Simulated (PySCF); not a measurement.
Gas-phase reaction: 6 SiO(OH)2 + H3SiOH ⇌ Si3O3 + 4 Si(OH)4

Method: PySCF energies plus ideal-gas RRHO corrections (1 bar). † marks an energy on the PBE0/def2-TZVP geometry and frequencies; other levels use their own. MP2 freezes the core. All species are closed-shell singlets. SiO(OH)2, H3SiOH, Si3O3: computed as isolated molecules; such fragments, hydroxides, amides, oligomers or adducts are transient or little studied in the gas. MP2 isn't extrapolated to the basis-set limit.

| level | ΔH°(298 K), kJ |
|---|---|
| HF/def2-TZVP† | -1071 |
| MP2/def2-TZVPP† | -926 |
| PBE0/def2-TZVP | [?] |
| r2SCAN/def2-TZVP† | [?] |
| ωB97X-V/def2-TZVP† | -983 |

Problem. Complete the blanks.

Solution. 
- PBE0/def2-TZVP, ΔH°(298 K), kJ: -963
- r2SCAN/def2-TZVP†, ΔH°(298 K), kJ: -914
